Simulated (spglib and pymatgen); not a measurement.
**TbHg$_{3}$ structure problem**

Input:

```yaml
crystal:
  lattice:
    - [6.62477, 0.00000, 0.00000]
    - [-3.31238, 5.73722, 0.00000]
    - [0.00000, 0.00000, 4.94936]
  atoms:
    - { symbol: Tb, position: [0.33333, 0.66667, 0.75000] }
    - { symbol: Tb, position: [0.66667, 0.33333, 0.25000] }
    - { symbol: Hg, position: [0.16532, 0.33065, 0.25000] }
    - { symbol: Hg, position: [0.83468, 0.66935, 0.75000] }
    - { symbol: Hg, position: [0.83468, 0.16532, 0.75000] }
    - { symbol: Hg, position: [0.16532, 0.83468, 0.25000] }
    - { symbol: Hg, position: [0.66935, 0.83468, 0.25000] }
    - { symbol: Hg, position: [0.33065, 0.16532, 0.75000] }
```

### Question
What is the symmetry of this crystal? Give space group, standard cell and sites.

### Answer
Hexagonal, point group 6/mmm, Pearson symbol hP8; the primitive cell holds 8 atoms. Sites, in one of the equivalent choices of origin:

Space group P6₃/mmc (No. 194); a = b = 6.6248 Å, c = 4.9494 Å, α = β = 90.00°, γ = 120.00°

| atom | site | symmetry | x | y | z |
|---|---|---|---|---|---|
| Tb | 2d | -6m2 | 0.6667 | 0.3333 | 0.2500 |
| Hg | 6h | mm2 | 0.1653 | 0.3306 | 0.2500 |

Structure: Materials Project mp-867288, relaxed with DFT. Analysis: spglib and pymatgen, 0.01 Å.
